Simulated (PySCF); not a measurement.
Gas-phase reaction: 2 CF₂ + 3 HF ⇌ CH₃CF₃ + 4 F

Computed with PySCF and rigid-rotor harmonic-oscillator thermochemistry at 1 bar. † marks an energy on the PBE0/def2-TZVP geometry and frequencies. MP2 and CCSD(T) freeze the core. Open shells (unrestricted): F (multiplicity 2); the rest are closed-shell singlets. Spin-orbit splitting is ignored; it lowers the true energy and changes the entropy of F. B3LYP is the form with VWN-RPA correlation. MP2 isn't extrapolated to the basis-set limit. CCSD(T) isn't extrapolated to the basis-set limit.

```json
[
 {"level": "B3LYP/def2-TZVP†", "ΔH°(298 K), kJ": "___"},
 {"level": "BLYP/def2-TZVP†", "ΔH°(298 K), kJ": "___"},
 {"level": "CCSD(T)/def2-SVP†", "ΔH°(298 K), kJ": "619"},
 {"level": "M06-2X/def2-TZVP†", "ΔH°(298 K), kJ": "727"},
 {"level": "MP2/def2-SVP†", "ΔH°(298 K), kJ": "___"},
 {"level": "PBE0/def2-SVP†", "ΔH°(298 K), kJ": "619"},
 {"level": "r2SCAN/def2-TZVP†", "ΔH°(298 K), kJ": "699"},
 {"level": "ωB97M-V/def2-TZVP†", "ΔH°(298 K), kJ": "___"}
]
```

### Question
What belongs in the gaps?

### Answer

- B3LYP/def2-TZVP†, ΔH°(298 K), kJ: 728
- BLYP/def2-TZVP†, ΔH°(298 K), kJ: 809
- MP2/def2-SVP†, ΔH°(298 K), kJ: 674
- ωB97M-V/def2-TZVP†, ΔH°(298 K), kJ: 743
